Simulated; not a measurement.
Unnamed-code run on MgF2 (P4_2/mnm, 6 atoms in the cell): self-consistent single point.

Method: PBE0, default PAW files made with PBE (plane waves; the unnamed code).

```
CELL_PARAMETERS angstrom
      4.66920     0.00000     0.00000
      0.00000     4.66920     0.00000
      0.00000     0.00000     3.08344
ATOMIC_POSITIONS crystal
  Mg 0.50000 0.50000 0.50000
  Mg 0.00000 0.00000 0.00000
  F  0.69708 0.69708 0.00000
  F  0.30292 0.30292 0.00000
  F  0.80292 0.19708 0.50000
  F  0.19708 0.80292 0.50000
```

Reference input (self-consistent single point, DFT, HSE06, plane waves, default PAW files made with PBE): basis.ecutwfc = 420 eV; kpoints.mp_grid.grid = 4 4 6; hamiltonian.xc = hse06; hamiltonian.pseudopotentials = {kind: paw} (the program's default PAW files); scf.occupations.method = gaussian; scf.occupations.width = 0.02 eV. This run's input differs from it in these lines:

Input for the unnamed code:
```diff
@@ -17,3 +17,3 @@
 hamiltonian:
-  xc: hse06
+  xc: pbe0
   pseudopotentials: { kind: paw }
```

The program printed (abridged):

```
   [... inner SCF lines left out ...]
SCF 1 stopped early in 2 iterations: F = -7091.108021 eV  dr2 = 4.11e-5
Functional: x = 0.75 pbe(κ = 0.804, μ = 0.2195149727645171) + 0.25 exact, c = pbe(β = 0.06672455060314922)
Exchange kernel: α = 0.2500, full range, Wigner–Seitz truncation, v(0) = 11879.5342 eV·Å³, q-mesh 4×4×6, nearest image of the exchange supercell L = 18.50 Å, …
SCF 2 stopped early in 6 iterations: F = -7092.046092 eV  dr2 = 3.53e-7
hybrid outer 1: dexx = +1.356e-2 eV, tail = 1.28e-4 eV
Exchange kernel: α = 0.2500, full range, Wigner–Seitz truncation, v(0) = 11879.5342 eV·Å³, q-mesh 4×4×6, nearest image of the exchange supercell L = 18.50 Å, …
SCF 3 converged in 5 iterations: F = -7092.046539 eV  dr2 = 1.54e-10
hybrid outer 2: dexx = +8.779e-7 eV, tail = 5.20e-8 eV, Δε = 2.93e-3 eV (about 1.20e-4 eV left of the loop's levels), ΔF = 9.49e-4 eV/Å (tail 5.46e-4)
hybrid SCF converged: 2 outer / 11 inner (+2 warm-up), last move |dexx| = 8.78e-7 eV, tail = 5.20e-8 eV
Stability not checked (fock_operator)
Free energy (F): -7092.046539 eV
Frozen-core exchange: fock
Internal energy: -7092.046539 eV  (E = F + TS)
E sigma→0 (E₀):  -7092.046539 eV
Fermi energy:    4.965152 eV
--- Forces (eV/Å), atoms counted from 1 ---
  atom   1  Mg     0.00000000     0.00000000     0.00000000
  atom   2  Mg     0.00000000     0.00000000     0.00000000
  atom   3  F     -0.05093971    -0.05093971     0.00000000
  atom   4  F      0.05093971     0.05093971     0.00000000
  atom   5  F      0.05093971    -0.05093971     0.00000000
  atom   6  F     -0.05093971     0.05093971     0.00000000
--- Stress (GPa, compression-positive) ---
       -1.981490       0.000000       0.000000
        0.000000      -1.981490       0.000000
        0.000000       0.000000      -2.737239
  P = ⅓ Tr σ = -2.2334 GPa (-22.334 kbar)
  The stress holds the Pulay correction. Without it, at fixed plane waves, as pw.x and ABINIT print it: P = -2.5490 GPa
```

The run converged, with 13 iterations in all over 3 SCF loops. Against the reference run the pressure hardly changes (-2.20 to -2.23 GPa), the largest force stays at 0.072 eV/Å and the gap on the mesh goes from 9.230 to 9.998 eV.

The starting cell comes from a database of computed structures (which also holds hypothetical and non-ambient phases and stackings), without a prior relaxation at this level. Its lattice was rescaled by a random factor within 2.5 % of one. The unnamed code's pressure includes its estimate of the finite-basis (Pulay) stress.

Cost on one core of a shared machine: roughly 60 s.
